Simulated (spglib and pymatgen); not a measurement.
**K₄Sr(SiO₃)₃: a form to analyse**

An unreduced description of a crystal follows.

```yaml
crystal:
  lattice:
    - [0.00000, 3.97367, -5.96226]
    - [10.99914, 3.97367, -5.96226]
    - [0.00000, -3.97367, -5.96226]
  atoms:
    - { symbol: K, position: [0.86426, 0.94251, 0.77266] }
    - { symbol: K, position: [0.45496, 0.19251, 0.50616] }
    - { symbol: K, position: [0.51116, 0.69251, 0.06236] }
    - { symbol: K, position: [0.47146, 0.44251, 0.66546] }
    - { symbol: K, position: [0.98676, 0.94251, 0.23496] }
    - { symbol: K, position: [0.01116, 0.19251, 0.06236] }
    - { symbol: K, position: [0.93376, 0.44251, 0.78796] }
    - { symbol: K, position: [0.95496, 0.69251, 0.50616] }
    - { symbol: O, position: [0.13856, 0.06361, 0.73626] }
    - { symbol: O, position: [0.66316, 0.44251, 0.20836] }
    - { symbol: O, position: [0.32616, 0.79531, 0.40736] }
    - { symbol: O, position: [0.55616, 0.32141, 0.06086] }
    - { symbol: O, position: [0.38076, 0.82141, 0.73626] }
    - { symbol: O, position: [0.91846, 0.78301, 0.12036] }
    - { symbol: O, position: [0.25336, 0.29531, 0.98016] }
    - { symbol: O, position: [0.40716, 0.94251, 0.96436] }
    - { symbol: O, position: [0.19626, 0.69251, 0.74746] }
    - { symbol: O, position: [0.03176, 0.08971, 0.40736] }
    - { symbol: O, position: [0.25436, 0.44251, 0.40836] }
    - { symbol: O, position: [0.97866, 0.28301, 0.56016] }
    - { symbol: O, position: [0.31396, 0.56361, 0.06086] }
    - { symbol: O, position: [0.95896, 0.58971, 0.98016] }
    - { symbol: O, position: [0.60716, 0.94251, 0.55556] }
    - { symbol: O, position: [0.65966, 0.60201, 0.56016] }
    - { symbol: O, position: [0.59946, 0.10201, 0.12036] }
    - { symbol: O, position: [0.69626, 0.19251, 0.74746] }
    - { symbol: Si, position: [0.39476, 0.94251, 0.74696] }
    - { symbol: Si, position: [0.40496, 0.72361, 0.59866] }
    - { symbol: Si, position: [0.07856, 0.66141, 0.98726] }
    - { symbol: Si, position: [0.96716, 0.16141, 0.59866] }
    - { symbol: Si, position: [0.44576, 0.44251, 0.19596] }
    - { symbol: Si, position: [0.51636, 0.22361, 0.98726] }
    - { symbol: Sr, position: [0.48106, 0.94251, 0.26266] }
    - { symbol: Sr, position: [0.96146, 0.44251, 0.28226] }
```

Problem. Determine the space group and list the independent atoms.

Solution. Orthorhombic, point group mm2, Pearson symbol oS68; the primitive cell holds 34 atoms. Sites, in one of the equivalent choices of origin:

Space group Ama2 (No. 40); a = 10.9991 Å, b = 7.9473 Å, c = 11.9245 Å, α = 90.00°, β = 90.00°, γ = 90.00°

```csv
atom,site,symmetry,x,y,z
K,4b,m..,0.2500,0.0536,0.2882
K,4a,..2,0.0000,0.0000,0.9449
K,4a,..2,0.0000,0.0000,0.5011
K,4b,m..,0.2500,0.2235,0.9958
Sr,4b,m..,0.2500,0.4902,0.2348
Si,8c,1,0.5311,0.1943,0.2143
Si,4b,m..,0.7500,0.2245,0.0358
O,8c,1,0.6289,0.1623,0.1087
O,8c,1,0.1028,0.2136,0.8135
O,8c,1,0.0905,0.2801,0.1670
O,4a,..2,0.0000,0.0000,0.2598
O,4b,m..,0.2500,0.0736,0.5253
O,4b,m..,0.2500,0.3780,0.4209
```

Coordinates from mp-560535 of the Materials Project (computed, not measured). Worked out with spglib and pymatgen to 0.01 Å.
